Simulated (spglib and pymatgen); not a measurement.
Space group P4/mbm (No. 127); a = b = 6.7658 Å, c = 5.8837 Å, α = β = γ = 90.00°

| atom | site | symmetry | x | y | z |
|---|---|---|---|---|---|
| Ba | 2a | 4/m.. | 0.0000 | 0.0000 | 0.0000 |
| Nd | 4h | m.2m | 0.1732 | 0.3268 | 0.5000 |
| Cu | 2d | m.mm | 0.0000 | 0.5000 | 0.0000 |
| O | 8k | ..m | 0.3611 | 0.1389 | 0.2433 |
| O | 2b | 4/m.. | 0.5000 | 0.5000 | 0.5000 |

All Nd atoms are moved by 0.15 Å along [100], the rest is kept.

Task: Which space group has the crystal after this change?

Result: Orthorhombic, point group mm2 (order 4, from 16), Pearson symbol oP18. Geometry alone; nothing is said of energy. Sites in one of the equivalent settings:

Space group Pmc2₁ (No. 26); a = 5.8837 Å, b = 6.7658 Å, c = 6.7658 Å, α = 90.00°, β = 90.00°, γ = 90.00°

| atom | site | symmetry | x | y | z |
|---|---|---|---|---|---|
| Ba | 2a | m.. | 0.0000 | 0.7500 | 0.0000 |
| Nd | 2b | m.. | 0.5000 | 0.0768 | 0.8490 |
| Nd | 2b | m.. | 0.5000 | 0.4232 | 0.1954 |
| Cu | 2a | m.. | 0.0000 | 0.2500 | 0.0000 |
| O | 4c | 1 | 0.2433 | 0.1111 | 0.1389 |
| O | 4c | 1 | 0.2433 | 0.6111 | 0.3611 |
| O | 2b | m.. | 0.5000 | 0.2500 | 0.5000 |

Structure: Materials Project mp-6704, relaxed with DFT. Worked out with spglib and pymatgen to 0.01 Å.
